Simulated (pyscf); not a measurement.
Elimination: H₃C–CH₂–O–Ge(OH)(OH)–OH → H₃C–Ge(OH)(OH)–OH + formaldehyde (H₂C=O)

Gas phase, singlet surface, charge 0. Bonds broken: Ge1–O2, C3–C4. Bonds formed: Ge1–C4. PySCF, gas phase, ωB97X-D3(BJ)/def2-SVP geometries.

Transition state (Å):

```xyz
15

Ge     0.3984     1.2353     0.0746
O     -0.9160     0.2253    -1.3761
C     -1.9190    -0.3310    -0.7917
C     -1.3166     0.2672     0.9807
O      1.0391     1.8279     1.6143
O      0.0623     2.7141    -0.8314
O      1.6740     0.1681    -0.5208
H     -1.9559    -1.4332    -0.6975
H     -2.9270     0.1157    -0.8901
H     -1.5694     0.2408     2.0484
H     -1.6952     1.1653     0.4958
H     -0.6289    -0.5310     0.7064
H      1.8586     2.3221     1.4862
H     -0.3755     2.4691    -1.6574
H      1.3529    -0.2693    -1.3206
```

One imaginary mode, 847i cm⁻¹; descent along it reached the two sides named, in the forms told below.

```csv
bond,change,reactant side (Å),saddle,product side
Ge1–O2,breaks,1.752,2.203,3.6
C3–C4,breaks,1.521,1.965,6.3
Ge1–C4,forms,3.4,2.168,1.921
```

Electronic energies relative to the reactant's lowest minimum found (kcal/mol):

```csv
level,barrier,reaction energy,reverse barrier
ωB97X-D3(BJ)/def2-TZVP,83.9,+29.1,54.8
PBE/def2-TZVP,72.4,+24.8,47.6
r²SCAN/def2-TZVP,76.9,+29.4,47.6
B3LYP-D3(BJ)/def2-TZVP,80.4,+26.4,54.0
PBE0-D3(BJ)/def2-TZVP,79.6,+30.3,49.3
M06-2X/def2-TZVP,84.2,+33.2,51.0
ωB97M-D3(BJ)/def2-TZVP,81.4,+27.5,53.9
HF/def2-TZVP,104.4,+25.1,79.4
```

With ωB97M-D3(BJ)/def2-TZVP energies and thermal terms (ideal gas, 1 atm, RRHO with modes under 100 cm⁻¹ raised to 100, one conformer, R ln 2 for chiral ones without a mode under 150 cm⁻¹), in kcal/mol:

| T (K) | ΔH‡ | ΔG‡ | ΔH | ΔG |
|---|---|---|---|---|
| 298 | 79.4 | 80.4 | +23.6 | +11.2 |
| 600 | 79.2 | 81.5 | +23.5 | -1.4 |
| 900 | 78.9 | 82.7 | +22.8 | -13.7 |
| 1200 | 78.5 | 84.0 | +21.8 | -25.7 |

On the product side the descent ends in a complex (not fully relaxed), 4.6 kcal/mol under the separated species and 59.4 kcal/mol under the saddle at ωB97X-D3(BJ)/def2-TZVP. One saddle was located; it need not be the lowest between these sides. Elements up to Kr have no core potential and no relativistic terms here.
